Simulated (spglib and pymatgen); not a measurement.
**HoAlB14 in Imma**

```cif
data_Al4B56Ho4
_chemical_formula_sum 'Ho4 Al4 B56'
_space_group_name_H-M_alt 'Imma'
_space_group_IT_number 74
_space_group_name_Hall '-I 2b 2'
_cell_length_a 5.90800
_cell_length_b 10.47934
_cell_length_c 8.23644
_cell_angle_alpha 90.000
_cell_angle_beta 90.000
_cell_angle_gamma 90.000
loop_
_atom_site_label
_atom_site_type_symbol
_atom_site_symmetry_multiplicity
_atom_site_Wyckoff_symbol
_atom_site_fract_x
_atom_site_fract_y
_atom_site_fract_z
_atom_site_occupancy
Ho1 Ho 4 e 0.00000 0.25000 0.34952 1
Al1 Al 4 d 0.25000 0.25000 0.75000 1
B1 B 8 h 0.00000 0.14260 0.62629 1
B2 B 16 j 0.24772 0.57972 0.04817 1
B3 B 8 h 0.00000 0.16711 0.03444 1
B4 B 16 j 0.16270 0.06098 0.16223 1
B5 B 8 h 0.00000 0.59015 0.16667 1
```

Problem. Do the factor-group analysis of the Γ-point phonons.

Solution. Point group mmm, 32 atoms in the primitive cell, 96 modes. Γ = 13Ag + 9B1g + 10B2g + 13B3g + 10Au + 15B1u + 14B2u + 12B3u. Acoustic: B1u + B2u + B3u. IR active: 14B1u + 13B2u + 11B3u. Raman active: 13Ag + 9B1g + 10B2g + 13B3g. Silent: 10Au. (Labels as in phonopy's character tables, standard setting.)

Coordinates from mp-569726 of the Materials Project (computed, not measured). By spglib and pymatgen, symprec 0.01 Å.
